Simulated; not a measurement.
Migration barriers of vacancies in oxides: PBE bands (plane waves to 420 eV, PAW, climbing-image NEB) beside HSE06 single points at the PBE geometries (a shift taken at Γ is added to the PBE value, only where PBE at Γ is within 0.06 eV of the mesh). Forward barriers of single hops from the lowest site run, static nuclei, no finite-size correction. The rows are a random draw from the bands that converged and passed our checks of state and shape. Saddle orders were checked for a part of the study's bands only and are not shown. Vacancies start on their lattice site; split forms were not set up. Charge states are imposed. Spin-orbit coupling is left out.

| Defect | Route | Hop (Å), direction in the unit cell | End over start, densest mesh run (eV) | Cell and PBE mesh | HSE06 k-points | PBE (eV) | HSE06 (eV) |
|---|---|---|---|---|---|---|---|
| O vacancy in rutile SnO2, charge +2 | a nearby O jumps into the vacancy | 3.23 along (0.00, 0.00, -1.00) | 0.00 | 216 sites, one k-point at (0.250, 0.250, 0.250) | shift taken at Γ | 2.12 | … |
| O vacancy in corundum, charge +2 | a nearby O jumps into the vacancy | 2.52 along (-0.26, -0.33, 0.16) | 0.00 | 270 sites, Γ | same mesh | 1.69 | 1.56 |
| O vacancy in rutile SnO2, charge +2 | a nearby O jumps into the vacancy | 2.37 along (-0.35, -0.35, 0.00) | 0.00 | 216 sites, one k-point at (0.250, 0.250, 0.250) | shift taken at Γ | 0.90 | … |
| O vacancy in monoclinic HfO2, charge +2 | a nearby O jumps into the vacancy | 1.91 along (-0.36, -0.08, -0.13) | 0.62 | 96 sites, 2×2×2 shifted | same mesh | 0.70 | 0.68 |
| O vacancy in tetragonal SrTiO3, charge +2 | a nearby O jumps into the vacancy | 2.52 along (0.45, -0.03, 0.00) | 0.00 | 160 sites, one k-point at (0.250, 0.250, 0.250) | shift taken at Γ | 0.43 | 0.37 |
| O vacancy in monoclinic HfO2, charge +2 | a nearby O jumps into the vacancy | 2.27 along (0.14, 0.31, -0.25) | 0.00 | 96 sites, 2×2×2 shifted | same mesh | 0.80 | 0.71 |

Q: What belongs in the gaps?

A: 
- O vacancy in rutile SnO2, charge +2, HSE06 (eV): 2.34
- O vacancy in rutile SnO2, charge +2, HSE06 (eV): 0.60
